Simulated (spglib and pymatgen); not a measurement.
```cif
data_Br4Tl4
_chemical_formula_sum 'Tl4 Br4'
_space_group_name_H-M_alt 'Cmcm'
_space_group_IT_number 63
_space_group_name_Hall '-C 2c 2'
_cell_length_a 4.41951
_cell_length_b 12.44454
_cell_length_c 4.97176
_cell_angle_alpha 90.000
_cell_angle_beta 90.000
_cell_angle_gamma 90.000
loop_
_space_group_symop_operation_xyz
  'x, y, z'
  '-x, -y, -z'
  '-x, -y, z+1/2'
  'x, y, -z+1/2'
  'x, -y, -z'
  '-x, y, z'
  '-x, y, -z+1/2'
  'x, -y, z+1/2'
  'x+1/2, y+1/2, z'
  '-x+1/2, -y+1/2, -z'
  '-x+1/2, -y+1/2, z+1/2'
  'x+1/2, y+1/2, -z+1/2'
  'x+1/2, -y+1/2, -z'
  '-x+1/2, y+1/2, z'
  '-x+1/2, y+1/2, -z+1/2'
  'x+1/2, -y+1/2, z+1/2'
loop_
_atom_site_label
_atom_site_type_symbol
_atom_site_symmetry_multiplicity
_atom_site_Wyckoff_symbol
_atom_site_fract_x
_atom_site_fract_y
_atom_site_fract_z
_atom_site_occupancy
Tl1 Tl 4 c 0.00000 0.38893 0.25000 1
Br1 Br 4 c 0.00000 0.13674 0.25000 1
```

Task: List the strongest reflections for Cu Kα radiation (λ = 1.54184 Å).

Result: Simulated powder pattern, Cu Kα, λ = 1.54184 Å (kinematic, ideal powder, no thermal factors, no anomalous dispersion; the 30 strongest lines at most, above 1 %, up to 2θ = 90°):

| 2θ (°) | d (Å) | I/Imax (%) | hkl |
|---|---|---|---|
| 21.33 | 4.165 | 25 | (110) |
| 22.90 | 3.884 | 29 | (021) |
| 27.95 | 3.193 | 100 | (111) |
| 28.69 | 3.111 | 46 | (040) |
| 33.99 | 2.637 | 7.1 | (041) |
| 34.72 | 2.584 | 74 | (131) |
| 36.13 | 2.486 | 28 | (002) |
| 40.84 | 2.210 | 20 | (200) |
| 41.65 | 2.169 | 12 | (150) |
| 42.34 | 2.135 | 9.5 | (112) |
| 45.64 | 1.988 | 15 | (151) |
| 46.78 | 1.942 | 24 | (042) |
| 47.33 | 1.921 | 10 | (221)+(132) |
| 50.67 | 1.802 | 19 | (240) |
| 55.65 | 1.652 | 16 | (202) |
| 56.30 | 1.634 | 10.0 | (152) |
| 59.00 | 1.565 | 17 | (171) |
| 60.09 | 1.540 | 12 | (113) |
| 62.57 | 1.485 | 4.4 | (081) |
| 63.81 | 1.459 | 19 | (242) |
| 64.07 | 1.453 | 13 | (133) |
| 66.64 | 1.403 | 8.7 | (311) |
| 70.42 | 1.337 | 9.8 | (331) |
| 71.55 | 1.319 | 4.8 | (082) |
| 77.45 | 1.232 | 4.9 | (281) |
| 82.51 | 1.169 | 6.7 | (173) |
| 82.81 | 1.166 | 5.1 | (192) |
| 83.81 | 1.154 | 4.7 | (044) |
| 85.81 | 1.132 | 6.2 | (282) |
| 88.39 | 1.106 | 5.9 | (371) |

Coordinates from mp-568949 of the Materials Project (computed, not measured). Worked out with spglib and pymatgen to 0.01 Å.
